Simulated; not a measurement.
## Variants of one calculation on MoPt₂ (Immm, 3 atoms in the cell)

```
MoPt2
1.0
   -1.39226     2.00149     4.19722
    1.39226    -2.00149     4.19722
    1.39226     2.00149    -4.19722
Mo Pt
1 2
Direct
  0.00000   0.00000   0.00000
  0.66334   0.66334   0.00000
  0.33666   0.33666   0.00000
```

Base run A: PBEsol, default PAW files made with PBE, self-consistent single point.

Its settings: basis.ecutwfc = 420 eV; kpoints.mp_grid.grid = 10 10 10; hamiltonian.xc = pbesol; hamiltonian.pseudopotentials = {kind: paw} (the program's default PAW files); scf.occupations.method = gaussian; scf.occupations.width = 0.1 eV.

The starting cell comes from a database of computed structures (which also holds hypothetical and non-ambient phases and stackings), without a prior relaxation at this level. Its lattice was rescaled by a random factor within 2.5 % of one. Spin polarisation is off. In the base run, with a pressure of about -13 GPa the cell is away from its equilibrium volume at this level. The program's pressure includes its estimate of the finite-basis (Pulay) stress.

ΔF is the free energy per atom less that of run A. 

```csv
run,change,ΔF (meV/atom),pressure (GPa),largest force (eV/Å),k-points,valence electrons,rough core time (s)
A,base,0.00,-13.00,0.087,171,50,5
B,scf.occupations.method: gaussian → fermi_dirac; scf.occupations.width: 0.1 eV → 0.3 eV,-96.6,-11.25,0.004,171,50,5
C,kpoints.mp_grid.grid: 10 10 10 → 8 8 8,3.7,-12.95,0.081,95,50,3
D,kpoints.mp_grid.grid: 10 10 10 → 8 8 8; kpoints.mp_grid.shift: default → 0.5 0.5 0.5,3.0,-12.96,0.089,94,50,3
E,"2 x 2 x 1 supercell, mesh divided to match; kpoints.mp_grid.grid: 10 10 10 → 5 5 10",0.00,-13.00,0.087,126,200,70
F,scf.mixing.algorithm: default (the program chose MSR1) → broyden; scf.mixing.beta: default → 0.2,0.00,-13.00,0.087,171,50,7
```

Run D against A: The free energy rises by 3.0 meV/atom, the pressure moves little (-13.00 to -12.96 GPa) and the largest force hardly changes (0.087 to 0.089 eV/Å).

Run B against A: The free energy drops by 96.6 meV/atom, the pressure goes from -13.00 to -11.25 GPa and the largest force goes from 0.087 to 0.004 eV/Å.

Keys are those of the program.
